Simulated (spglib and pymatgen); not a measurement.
Space group P6₃mc (No. 186); a = b = 6.3826 Å, c = 10.4049 Å, α = β = 90.00°, γ = 120.00°

| atom | site | symmetry | x | y | z |
|---|---|---|---|---|---|
| Ba | 2b | 3m. | 0.6667 | 0.3333 | 0.4772 |
| Ho | 2b | 3m. | 0.3333 | 0.6667 | 0.3735 |
| Co | 6c | .m. | 0.3391 | 0.1695 | 0.1837 |
| Co | 2a | 3m. | 0.0000 | 0.0000 | 0.4389 |
| O | 6c | .m. | 0.1678 | 0.3356 | 0.4991 |
| O | 2a | 3m. | 0.0000 | 0.0000 | 0.2404 |
| O | 6c | .m. | 0.5080 | 0.0160 | 0.2565 |

In the conventional cell, repeated periodically, the Ho atom at (0.3333, 0.6667, 0.3735) of the first cell is replaced by Sc; no atom relaxes.

### Question
Which space group has the crystal after this change?

### Answer
Trigonal, point group 3m (order 6, from 12), Pearson symbol hP26. Sites in one of the equivalent settings:

Space group P3m1 (No. 156); a = 6.383 Å, b = 6.383 Å, c = 10.405 Å, α = 90.00°, β = 90.00°, γ = 120.00°

```tsv
atom	site	symmetry	x	y	z
Ba	1c	3m.	0.6667	0.3333	0.4772
Ba	1b	3m.	0.3333	0.6667	0.9772
Ho	1c	3m.	0.6667	0.3333	0.8735
Sc	1b	3m.	0.3333	0.6667	0.3735
Co	3d	.m.	0.1695	0.3391	0.6837
Co	3d	.m.	0.3391	0.1695	0.1837
Co	1a	3m.	0.0000	0.0000	0.4389
Co	1a	3m.	0.0000	0.0000	0.9389
O	3d	.m.	0.1678	0.3356	0.4991
O	3d	.m.	0.3356	0.1678	0.9991
O	1a	3m.	0.0000	0.0000	0.2404
O	1a	3m.	0.0000	0.0000	0.7404
O	3d	.m.	0.0160	0.5080	0.7565
O	3d	.m.	0.5080	0.0160	0.2565
```

The structure is the DFT-relaxed one (GGA, GGA+U or r2SCAN) of Materials Project entry mp-17703. (spglib and pymatgen; tolerance 0.01 Å.)
